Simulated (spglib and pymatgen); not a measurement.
Space group Pbcn (No. 60); a = 4.3474 Å, b = 5.4684 Å, c = 4.7463 Å, α = 90.00°, β = 90.00°, γ = 90.00°

```tsv
atom	site	symmetry	x	y	z
Fe	8d	1	0.2508	0.1266	0.0847
N	4c	.2.	0.0000	0.3651	0.2500
```

### Question
List the strongest reflections for Co Kα radiation (λ = 1.79026 Å).

### Answer
Simulated powder pattern, Co Kα, λ = 1.79026 Å (kinematic, ideal powder, no thermal factors, no anomalous dispersion; the 30 strongest lines at most, above 1 %, up to 2θ = 90°):

```tsv
2θ (°)	d (Å)	I/Imax (%)	hkl
30.50	3.403	2.1	(110)
37.77	2.766	2.4	(111)
44.32	2.373	7.2	(002)
44.40	2.369	16	(021)
48.64	2.174	31	(200)
50.90	2.083	52	(102)
50.97	2.080	100	(121)
67.90	1.603	9.2	(202)
67.95	1.602	20	(221)
81.64	1.369	19	(023)
81.80	1.367	9.4	(040)
```

Structure: Materials Project mp-21476, relaxed with DFT. Worked out with spglib and pymatgen to 0.01 Å.
